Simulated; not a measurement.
System: AlH2, net charge 1, singlet state. 
Structure (B3LYP-D3(BJ)/def2-TZVP minimum search):
```xyz
3

Al     0.0000     0.0000     0.0000
H      0.0000     0.0000     1.5491
H      0.0000     0.0000    -1.5491
```
Charge +1, spin multiplicity 1.

Q: Give the harmonic wavenumbers at B3LYP-D3(BJ)/def2-TZVP (finite differences of forces, unscaled).

A: 550, 550, 2017, 2115 cm⁻¹. Zero-point energy 7.5 kcal/mol.

Q: From these and the geometry, give the ideal-gas thermochemistry at 298.15 K and 1 atm (rigid rotor, harmonic oscillator).

A: Point group D∞h, rotational symmetry number 2. Rotational constants 104.5, 104.5 GHz. S(trans) 36.03, S(rot) 8.73, S(vib) 1.09, S(elec, spin only) 0.00, S 45.8 cal/(mol K). H(298) - H(0) 2.31 kcal/mol; G - E(el) -3.9 kcal/mol.
